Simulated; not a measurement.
Convergence test for YAgS2 (P1, 4 atoms in the cell)

```xyz
4
Lattice="1.9845 1.1457 6.9394 -1.9845 1.1457 6.9394 0.0000 -2.2915 6.9394" Properties=species:S:1:pos:R:3 pbc="T T T"
Y     -0.0076    -0.0072    20.8095
Ag     0.0200    -0.0236     3.1143
S      0.0123     0.0262     5.4888
S     -0.0247     0.0046    15.5343
```

Method: HSE06, default PAW files made with PBE (plane waves).

The starting cell comes from a database of computed structures (which also holds hypothetical and non-ambient phases and stackings), without a prior relaxation at this level. Its atoms were displaced at random from the sites of space group no. 160. The program's pressure includes its estimate of the finite-basis (Pulay) stress.

Held fixed: basis.ecutwfc = 420 eV; hamiltonian.xc = hse06; hamiltonian.pseudopotentials = {kind: paw} (the program's default PAW files); scf.occupations.method = fixed.

ΔF is the free energy per atom less that of the last row (5 5 5).

```tsv
kpoints.mp_grid.grid	ΔF (meV/atom)	pressure (GPa)	largest force (eV/Å)	gap on the mesh (eV)	k-points	iterations
1 1 1	1243.0	6.16	5.602	3.173	1	19
2 2 2	116.1	0.55	1.221	2.544	8	20
3 3 3	16.3	0.07	0.885	2.772	14	18
4 4 4	3.6	-0.03	0.853	2.519	36	17
5 5 5	0.00	-0.08	0.856	2.608	63	17
```

Largest force within 0.005 eV/Å of the last row: from kpoints.mp_grid.grid = 4 4 4 on; the one before it is off by 0.029 eV/Å. Only the last setting checks this, so the series should go further.

Pressure within 0.2 GPa of the last row: from kpoints.mp_grid.grid = 3 3 3 on; the one before it is off by 0.62 GPa. The value it settles on is -0.1 GPa at this level of theory and with the other settings as held.

Gaps are taken between levels on the mesh.

Keys are those of the program.
